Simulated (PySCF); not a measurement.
Gas-phase reaction: 2 BHCl2 = 2 BCl2 + H2

Energies from PySCF, thermal terms from the rigid-rotor harmonic-oscillator model, ideal gas at 1 bar. † marks an energy on the PBE0/def2-TZVP geometry and frequencies. MP2 and CCSD(T) freeze the core. Open shells (unrestricted): BCl2 (multiplicity 2); the rest are closed-shell singlets. B3LYP is the form with VWN-RPA correlation. MP2 isn't extrapolated to the basis-set limit. CCSD(T) isn't extrapolated to the basis-set limit.

B3LYP/def2-TZVP† gives ΔH°(298 K) = 423 kJ.

What do PBE/def2-TZVP†, MP2/def2-SVP†, CCSD(T)/def2-SVP† give?

PBE/def2-TZVP†: 413 kJ; MP2/def2-SVP†: 442 kJ; CCSD(T)/def2-SVP†: 439 kJ. For scale, ΔH°(298 K) is 423 kJ at this level, 456 kJ at ωB97M-V/def2-TZVP†, and runs from 368 to 518 kJ over the 20 levels computed.
